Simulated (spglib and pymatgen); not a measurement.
## GdB₄Ru in Pbam

Space group Pbam (No. 55); a = 5.984 Å, b = 11.571 Å, c = 3.578 Å, α = β = γ = 90.00°

| atom | site | symmetry | x | y | z |
|---|---|---|---|---|---|
| Gd | 4g | ..m | 0.1297 | 0.1496 | 0.0000 |
| B | 4h | ..m | 0.2891 | 0.3149 | 0.5000 |
| B | 4h | ..m | 0.3630 | 0.4693 | 0.5000 |
| B | 4h | ..m | 0.3889 | 0.0465 | 0.5000 |
| B | 4h | ..m | 0.4781 | 0.1912 | 0.5000 |
| Ru | 4g | ..m | 0.1403 | 0.4077 | 0.0000 |

Question: List all atoms of the conventional cell.

Answer: 24 atoms, in fractional coordinates:

```csv
atom,x,y,z
Gd,0.1297,0.1496,0.0000
Gd,0.3703,0.6496,0.0000
Gd,0.6297,0.3504,0.0000
Gd,0.8703,0.8504,0.0000
B,0.2109,0.8149,0.5000
B,0.2891,0.3149,0.5000
B,0.7109,0.6851,0.5000
B,0.7891,0.1851,0.5000
B,0.1370,0.9693,0.5000
B,0.3630,0.4693,0.5000
B,0.6370,0.5307,0.5000
B,0.8630,0.0307,0.5000
B,0.1111,0.5465,0.5000
B,0.3889,0.0465,0.5000
B,0.6111,0.9535,0.5000
B,0.8889,0.4535,0.5000
B,0.0219,0.6912,0.5000
B,0.4781,0.1912,0.5000
B,0.5219,0.8088,0.5000
B,0.9781,0.3088,0.5000
Ru,0.1403,0.4077,0.0000
Ru,0.3597,0.9077,0.0000
Ru,0.6403,0.0923,0.0000
Ru,0.8597,0.5923,0.0000
```

The structure is the DFT-relaxed one (GGA, GGA+U or r2SCAN) of Materials Project entry mp-1192291. Worked out with spglib and pymatgen to 0.01 Å.
